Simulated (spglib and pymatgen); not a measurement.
```
NaCdSbS3
1.0
    4.11817    -4.15965     0.00000
    4.11817     4.15965     0.00000
   -3.91889     0.00000    16.82805
Na Cd Sb S
4 4 4 12
Cartesian
  5.13850  -1.25322   1.32336
 -0.82106   1.25322  15.50469
  1.13838  -1.25322   7.09067
  3.17906   1.25322   9.73738
  3.13844  -3.20642   4.20701
  1.17900   3.20642  12.62104
  3.13844   0.99332   4.20701
  1.17900  -0.99332  12.62104
 -0.86823   1.04208   9.98829
  5.18567  -1.04208   6.83976
  3.22622   1.04208  15.25379
  1.09122  -1.04208   1.57426
  2.96211  -3.61049   6.76017
  1.35533   3.61049  10.06789
  3.31478  -3.61049   1.65386
  1.00266   3.61049  15.17419
  2.93128   0.61804   1.63198
  1.38616  -0.61804  15.19607
  3.34560   0.61804   6.78204
  0.97184  -0.61804  10.04601
  5.17938  -1.41370   4.37159
 -0.86194   1.41370  12.45646
  1.09751  -1.41370   4.04243
  3.21993   1.41370  12.78562
```

### Question
Compute the reciprocal basis b1, b2, b3 (a_i·b_j = 2π δ_ij).

### Answer
rows in 1/Å:
```
 0.7629  -0.7553   0.1777
 0.7629   0.7553   0.1777
 0.0000   0.0000   0.3734
```

Zone volume 0.4302 Å⁻³.

### Question
How many irreducible k-points remain of a Γ-centred 8×8×3 mesh, with time reversal?

### Answer
57 of 192.

Structure: Materials Project mp-1191034, relaxed with DFT. Worked out with spglib and pymatgen to 0.01 Å.
